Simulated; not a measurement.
Job for Si(F)2(Br)(Me) (CH3BrF2Si), SMILES C[Si](F)(F)Br, r2SCAN-D4/def2-SVP.

Input for the program:
```yaml
crystal:
  periodic: [false, false, false]
  atoms:
    - {symbol: C, position_ang: [-2.27497423, 0.08047769, 0.41436958]}
    - {symbol: Si, position_ang: [-0.44760461, 0.48884920, 0.43902540]}
    - {symbol: F, position_ang: [0.16143358, 0.49031882, 1.91001803]}
    - {symbol: F, position_ang: [-0.14252708, 1.97290113, -0.05062123]}
    - {symbol: Br, position_ang: [0.79199344, -0.84246383, -0.75998772]}
    - {symbol: H, position_ang: [-2.46352023, -0.91496726, 0.80814672]}
    - {symbol: H, position_ang: [-2.67568253, 0.11633311, -0.59536756]}
    - {symbol: H, position_ang: [-2.83441627, 0.78913340, 1.01964644]}
basis:
  gaussian:
    orbitals: def2-SVP
hamiltonian:
  xc: r2scan
  dispersion: d4
relax: {f_tol: 0.002, max_steps: 200}
```

Program output:

```
WARN dft: RAYON_NUM_THREADS=1 ignored (pool sized by the plan → 1); use --threads N
Functional definition: r2SCAN
integrals: 0.06 GiB planned
1169 factors; their error is unknown
mean field: 0.30 GiB planned
mean field evaluation 1: about -84421.9877 eV, gradient 5.9e1 eV
mean field evaluation 2: about -84415.4860 eV, gradient 8.1e1 eV
mean field evaluation 4: about -84428.9597 eV, gradient 3.4e0 eV
mean field evaluation 8: about -84428.9891 eV, gradient 4.6e-2 eV
mean field evaluation 16: about -84428.8807 eV, gradient 8.9e-5 eV
mean field -84428.88065942 eV, -3102.7041362831 hartree, gradient 5.6e-6 eV, S^2 0.000000; 0 other end points of the search recorded, 0 dependent functions left out
the calculation of the forces begins
reference -84428.88066735 eV, -3102.7041365742 hartree; 38, 38 occupied and 69, 69 virtual orbitals, 1169 factors
relax step   1: F+E_penalty+E_count = -84428.92577137 eV  Δ(F+E_penalty+E_count) = +0.000e0 eV  max|allowed force component| = 9.592e-1 eV/Å  Δτ_max = 0.0000 Å  (27 SCF iters, accepted)
these checks for a lower state are left out or cut short: starts, cluster_reference, orbital_swaps, neighbouring_geometries, increment
integrals: 0.06 GiB planned
1169 factors; their error is unknown
mean field: 0.30 GiB planned
mean field -84428.94093041 eV, -3102.7063512008 hartree, gradient 2.3e-5 eV, S^2 0.000000; 0 other end points of the search recorded, 0 dependent functions left out
the calculation of the forces begins
reference -84428.94093830 eV, -3102.7063514910 hartree; 38, 38 occupied and 69, 69 virtual orbitals, 1169 factors
relax step   2: F+E_penalty+E_count = -84428.98609725 eV  Δ(F+E_penalty+E_count) = -6.033e-2 eV  max|allowed force component| = 4.543e-1 eV/Å  Δτ_max = 0.0785 Å  (29 SCF iters, accepted)
these checks for a lower state are left out or cut short: starts, cluster_reference, orbital_swaps, neighbouring_geometries, increment
integrals: 0.06 GiB planned
1169 factors; their error is unknown
mean field: 0.30 GiB planned
mean field evaluation 32: about -84428.9534 eV, gradient 2.2e-5 eV
mean field -84428.95342243 eV, -3102.7068102743 hartree, gradient 2.2e-5 eV, S^2 0.000000; 0 other end points of the search recorded, 0 dependent functions left out
the calculation of the forces begins
reference -84428.95343032 eV, -3102.7068105641 hartree; 38, 38 occupied and 69, 69 virtual orbitals, 1169 factors
relax step   3: F+E_penalty+E_count = -84428.99860316 eV  Δ(F+E_penalty+E_count) = -1.251e-2 eV  max|allowed force component| = 1.257e-1 eV/Å  Δτ_max = 0.0194 Å  (30 SCF iters, accepted)
these checks for a lower state are left out or cut short: starts, cluster_reference, orbital_swaps, neighbouring_geometries, increment
integrals: 0.06 GiB planned
1169 factors; their error is unknown
mean field: 0.30 GiB planned
mean field -84428.95362425 eV, -3102.7068176910 hartree, gradient 2.4e-5 eV, S^2 0.000000; 0 other end points of the search recorded, 0 dependent functions left out
the calculation of the forces begins
reference -84428.95363214 eV, -3102.7068179811 hartree; 38, 38 occupied and 69, 69 virtual orbitals, 1169 factors
relax step   4: F+E_penalty+E_count = -84428.99883390 eV  Δ(F+E_penalty+E_count) = -2.307e-4 eV  max|allowed force component| = 1.298e-1 eV/Å  Δτ_max = 0.0304 Å  (29 SCF iters, accepted)
these checks for a lower state are left out or cut short: starts, cluster_reference, orbital_swaps, neighbouring_geometries, increment
integrals: 0.06 GiB planned
1169 factors; their error is unknown
mean field: 0.30 GiB planned
mean field -84428.95585952 eV, -3102.7068998358 hartree, gradient 2.3e-5 eV, S^2 0.000000; 0 other end points of the search recorded, 0 dependent functions left out
the calculation of the forces begins
reference -84428.95586742 eV, -3102.7069001258 hartree; 38, 38 occupied and 69, 69 virtual orbitals, 1169 factors
relax step   5: F+E_penalty+E_count = -84429.00103325 eV  Δ(F+E_penalty+E_count) = -2.199e-3 eV  max|allowed force component| = 1.255e-1 eV/Å  Δτ_max = 0.0236 Å  (30 SCF iters, accepted)
these checks for a lower state are left out or cut short: starts, cluster_reference, orbital_swaps, neighbouring_geometries, increment
integrals: 0.06 GiB planned
1169 factors; their error is unknown
mean field: 0.30 GiB planned
mean field -84428.95621129 eV, -3102.7069127631 hartree, gradient 2.2e-5 eV, S^2 0.000000; 0 other end points of the search recorded, 0 dependent functions left out
the calculation of the forces begins
reference -84428.95621919 eV, -3102.7069130531 hartree; 38, 38 occupied and 69, 69 virtual orbitals, 1169 factors
relax step   6: F+E_penalty+E_count = -84429.00137041 eV  Δ(F+E_penalty+E_count) = -3.372e-4 eV  max|allowed force component| = 7.462e-2 eV/Å  Δτ_max = 0.0132 Å  (30 SCF iters, accepted)
these checks for a lower state are left out or cut short: starts, cluster_reference, orbital_swaps, neighbouring_geometries, increment
integrals: 0.06 GiB planned
1169 factors; their error is unknown
mean field: 0.30 GiB planned
mean field -84428.95653588 eV, -3102.7069246913 hartree, gradient 2.3e-5 eV, S^2 0.000000; 0 other end points of the search recorded, 0 dependent functions left out
the calculation of the forces begins
reference -84428.95654377 eV, -3102.7069249813 hartree; 38, 38 occupied and 69, 69 virtual orbitals, 1169 factors
relax step   7: F+E_penalty+E_count = -84429.00171582 eV  Δ(F+E_penalty+E_count) = -3.454e-4 eV  max|allowed force component| = 5.582e-3 eV/Å  Δτ_max = 0.0129 Å  (30 SCF iters, accepted)
these checks for a lower state are left out or cut short: starts, cluster_reference, orbital_swaps, neighbouring_geometries, increment
integrals: 0.06 GiB planned
1169 factors; their error is unknown
mean field: 0.30 GiB planned
mean field evaluation 64: about -84428.9565 eV, gradient 1.9e-4 eV
mean field -84428.95653768 eV, -3102.7069247577 hartree, gradient 1.5e-5 eV, S^2 0.000000; 0 other end points of the search recorded, 0 dependent functions left out
the calculation of the forces begins
reference -84428.95654557 eV, -3102.7069250477 hartree; 38, 38 occupied and 69, 69 virtual orbitals, 1169 factors
relax step   8: F+E_penalty+E_count = -84429.00171825 eV  Δ(F+E_penalty+E_count) = -2.438e-6 eV  max|allowed force component| = 5.204e-4 eV/Å  Δτ_max = 0.0011 Å  (22 SCF iters, accepted)
integrals: 0.06 GiB planned
1169 factors; their error is unknown
mean field: 0.30 GiB planned
mean field -84428.95653768 eV, -3102.7069247577 hartree, gradient 1.5e-5 eV, S^2 0.000000; 1 other end points of the search recorded, 0 dependent functions left out
the calculation of the forces begins
reference -84428.95654557 eV, -3102.7069250477 hartree; 38, 38 occupied and 69, 69 virtual orbitals, 1169 factors
Total energy: -84429.00172615 eV, -3102.7085854030 hartree
Atom 0 at    -2.244271     0.088354     0.415630 Å, force     0.000498    -0.000520    -0.000433 eV/Å
Atom 1 at    -0.453656     0.500301     0.448332 Å, force    -0.000419    -0.000001     0.000034 eV/Å
Atom 2 at     0.116820     0.461025     1.955562 Å, force    -0.000117     0.000077    -0.000284 eV/Å
Atom 3 at    -0.199329     1.997787    -0.091649 Å, force    -0.000050    -0.000239     0.000101 eV/Å
Atom 4 at     0.754836    -0.878702    -0.773486 Å, force    -0.000025    -0.000035     0.000072 eV/Å
Atom 5 at    -2.416863    -0.926206     0.805502 Å, force     0.000174     0.000349    -0.000198 eV/Å
Atom 6 at    -2.635287     0.135595    -0.611983 Å, force     0.000235     0.000086     0.000351 eV/Å
Atom 7 at    -2.807548     0.802428     1.037320 Å, force    -0.000297     0.000282     0.000358 eV/Å
Dipole moment:    -0.472580    -0.146267    -0.036810 e Å
```

The run converged.
